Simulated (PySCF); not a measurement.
Gas-phase reaction: 3 SnHCl + 2 SnI₄ ⇌ 4 SnI₂ + SnH₃Cl + Cl₂

Method: PySCF energies plus ideal-gas RRHO corrections (1 bar). † marks an energy on the PBE0/def2-TZVP geometry and frequencies. All species are closed-shell singlets. B3LYP is the form with VWN-RPA correlation. I, Sn: scalar-relativistic def2 core potential, no spin-orbit coupling. SnHCl, SnH₃Cl: computed as isolated molecules; such fragments, hydroxides, amides, oligomers or adducts are transient or little studied in the gas.

PBE0/def2-QZVP† gives ΔH°(298 K) = 96 kJ.

**Question.** What do PBE0/def2-SVP†, B3LYP/def2-TZVP†, ωB97M-V/def2-TZVP† give?

**Answer.** PBE0/def2-SVP†: 97 kJ; B3LYP/def2-TZVP†: 59 kJ; ωB97M-V/def2-TZVP†: 139 kJ. For scale, ΔH°(298 K) is 96 kJ at this level, 139 kJ at ωB97M-V/def2-TZVP†, and runs from -150 to 156 kJ over the 17 levels computed.
